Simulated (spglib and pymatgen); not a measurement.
Ce(GePt)2 in I4/mmm

```cif
data_Ce2Ge4Pt4
_chemical_formula_sum 'Ce2 Ge4 Pt4'
_space_group_name_H-M_alt 'I4/mmm'
_space_group_IT_number 139
_space_group_name_Hall '-I 4 2'
_cell_length_a 4.39545
_cell_length_b 4.39545
_cell_length_c 10.01591
_cell_angle_alpha 90.000
_cell_angle_beta 90.000
_cell_angle_gamma 90.000
loop_
_atom_site_label
_atom_site_type_symbol
_atom_site_symmetry_multiplicity
_atom_site_Wyckoff_symbol
_atom_site_fract_x
_atom_site_fract_y
_atom_site_fract_z
_atom_site_occupancy
Ce1 Ce 2 a 0.00000 0.00000 0.00000 1
Ge1 Ge 4 e 0.00000 0.00000 0.37582 1
Pt1 Pt 4 d 0.00000 0.50000 0.25000 1
```

### Question
Describe the stacking of atomic layers parallel to (100) and the surface mesh of an ideal cut.

### Answer
Surface mesh 4.395 Å × 10.016 Å, angle 90.0°, area 44.02 Å². The stacking repeats (up to a lateral shift) every 2.198 Å. Layers (atoms within 0.1 Å grouped), per mesh:

```tsv
layer	height (Å)	atoms	gap to next (Å)
1	0.00	Ce Ge2 Pt2	2.20
```

Structure: Materials Project mp-20110, relaxed with DFT. Worked out with spglib and pymatgen to 0.01 Å.
